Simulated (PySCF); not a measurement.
Gas-phase reaction: 2 GeHCl + Ge2H6 ⇌ 4 GeH2 + 2 Cl

Computed with PySCF and rigid-rotor harmonic-oscillator thermochemistry at 1 bar. † marks an energy on the PBE0/def2-TZVP geometry and frequencies; other levels use their own. 6-31G* has spherical d functions here. Open shells (unrestricted): Cl (multiplicity 2, electronic degeneracy 6); the rest are closed-shell singlets. Spin-orbit splitting is ignored; it lowers the true energy and changes the entropy of Cl. B3LYP is the form with VWN-RPA correlation. Ge: all electrons, no relativistic terms. GeHCl, GeH2: computed as isolated molecules; such fragments, hydroxides, amides, oligomers or adducts are transient or little studied in the gas. The harmonic model lacks anharmonicity and excited electronic states, which grow with temperature; levels with a mode under 35 cm⁻¹ are left out. Internal rotation in Ge2H6 is treated as a harmonic vibration of one conformer, which makes the entropy rough.

ΔH° and ΔS° at 298 K: B3LYP/6-31G* 933 kJ, 387 J/K; HF/6-31G* 772 kJ, 392 J/K; PBE/def2-TZVP† 1030 kJ, 389 J/K; PBE0/def2-SVP† 1020 kJ, 389 J/K.

Problem. With the heat capacities included, give log10 K (1 bar) at 500, 800, 1400, 1800, 2500 K from B3LYP/6-31G*, HF/6-31G*, PBE/def2-TZVP†, PBE0/def2-SVP†.

Solution. 
```json
[
 {"T (K)": "500", "B3LYP/6-31G*": "-77.2", "HF/6-31G*": "-60.2", "PBE/def2-TZVP†": "-87.2", "PBE0/def2-SVP†": "-86.2"},
 {"T (K)": "800", "B3LYP/6-31G*": "-40.7", "HF/6-31G*": "-29.9", "PBE/def2-TZVP†": "-46.9", "PBE0/def2-SVP†": "-46.3"},
 {"T (K)": "1400", "B3LYP/6-31G*": "-14.8", "HF/6-31G*": "-8.5", "PBE/def2-TZVP†": "-18.3", "PBE0/def2-SVP†": "-17.9"},
 {"T (K)": "1800", "B3LYP/6-31G*": "-7.2", "HF/6-31G*": "-2.2", "PBE/def2-TZVP†": "-9.9", "PBE0/def2-SVP†": "-9.6"},
 {"T (K)": "2500", "B3LYP/6-31G*": "0.1", "HF/6-31G*": "3.8", "PBE/def2-TZVP†": "-1.8", "PBE0/def2-SVP†": "-1.6"}
]
```
